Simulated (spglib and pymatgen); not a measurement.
Film: Rb2TcCl6, Fm-3m (No. 225), a = b = c = 10.0136 Å, α = β = γ = 90.00°.

Substrate: GaAs, F-43m (No. 216), a = b = c = 5.7502 Å, α = β = γ = 90.00°; face (110).

### Question
How well do low-index faces of Rb2TcCl6 match GaAs (110)? Give a small common cell within about 3 % in length and 1 % in angle.

### Answer
One answer among several that fit: lattice matching after Zur and McGill, cells up to 250 Å², about 3 % in length and 1 % in angle, strain as put on the film; geometry alone, chemistry at the interface ignored.

```
film face  film meshes  substrate meshes  area (Å²)  side 1 (Å)  side 2 (Å)  angle (°)  strain 1 (%)  strain 2 (%)
---------  -----------  ----------------  ---------  ----------  ----------  ---------  ------------  ------------
(001)             none                 –          –           –           –          –             –             –
(110)                1                 3       70.1        7.04        9.96       90.0          -0.5          -0.5
(111)             none                 –          –           –           –          –             –             –
(211)             none                 –          –           –           –          –             –             –
```

GaAs: Structure: Materials Project mp-2534, relaxed with DFT.

Coordinates from mp-1209302 of the Materials Project (computed, not measured). Analysis: spglib and pymatgen, 0.01 Å.
